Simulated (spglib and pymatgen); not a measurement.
Film: Y(SiOs)2, I4/mmm (No. 139), a = b = 4.1743 Å, c = 9.5963 Å, α = β = γ = 90.00°.

Substrate: MgO, Fm-3m (No. 225), a = b = c = 4.1940 Å, α = β = γ = 90.00°; face (110).

Find a small coincidence cell for low-index faces of Y(SiOs)2 on MgO (110), and its misfit.

Several could match; the one computed here: lattice matching after Zur and McGill, cells up to 250 Å², about 3 % in length and 1 % in angle, strain as put on the film; geometry alone, chemistry at the interface ignored.

```json
[
 {"film face": "(001)", "film meshes": "5", "substrate meshes": "7", "area (Å²)": "87.1", "side 1 (Å)": "4.19", "side 2 (Å)": "20.76", "angle (°)": "90.0", "strain 1 (%)": "+0.5", "strain 2 (%)": "-0.5"},
 {"film face": "(100)", "film meshes": "3", "substrate meshes": "10", "area (Å²)": "124.4", "side 1 (Å)": "4.19", "side 2 (Å)": "29.66", "angle (°)": "90.0", "strain 1 (%)": "+0.5", "strain 2 (%)": "+3.0"},
 {"film face": "(110)", "film meshes": "6", "substrate meshes": "14", "area (Å²)": "174.1", "side 1 (Å)": "5.93", "side 2 (Å)": "29.36", "angle (°)": "90.0", "strain 1 (%)": "+0.5", "strain 2 (%)": "+2.0"},
 {"film face": "(101)", "film meshes": "4", "substrate meshes": "7", "area (Å²)": "87.1", "side 1 (Å)": "4.19", "side 2 (Å)": "20.76", "angle (°)": "90.0", "strain 1 (%)": "+0.5", "strain 2 (%)": "-0.8"}
]
```

MgO: Coordinates from mp-1265 of the Materials Project (computed, not measured).

Coordinates from mp-567749 of the Materials Project (computed, not measured). Analysis: spglib and pymatgen, 0.01 Å.
